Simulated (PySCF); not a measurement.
Gas-phase reaction: 2 GeF₄ + 4 CH₃ → 2 GeF₂ + C₄H₈ (cyclic) + 4 HF

Computed with PySCF and rigid-rotor harmonic-oscillator thermochemistry at 1 bar. † marks an energy on the PBE0/def2-TZVP geometry and frequencies; other levels use their own. CCSD(T) freezes the core. Open shells (unrestricted): CH₃ (multiplicity 2); the rest are closed-shell singlets. Ge: all electrons, no relativistic terms. CCSD(T) isn't extrapolated to the basis-set limit. The harmonic model lacks anharmonicity and excited electronic states, which grow with temperature; levels with a mode under 35 cm⁻¹ are left out.

```csv
level,"ΔE electronic, kJ","ΔH°(298 K), kJ","ΔS°(298 K), J/K","ΔG°(1000 K), kJ"
CCSD(T)/def2-SVP†,-257,-217,115,-317
HF/def2-TZVP†,41,81,115,-18
PBE/def2-SVP,-317,-279,109,-372
PBE0/def2-QZVP†,-323,-283,115,-382
PBE0/def2-SVP†,-295,-255,115,-355
ωB97M-V/def2-TZVP†,-332,-292,115,-391
```
ΔH° is lowest at ωB97M-V/def2-TZVP† and highest at HF/def2-TZVP†. No reference value is set beside these.
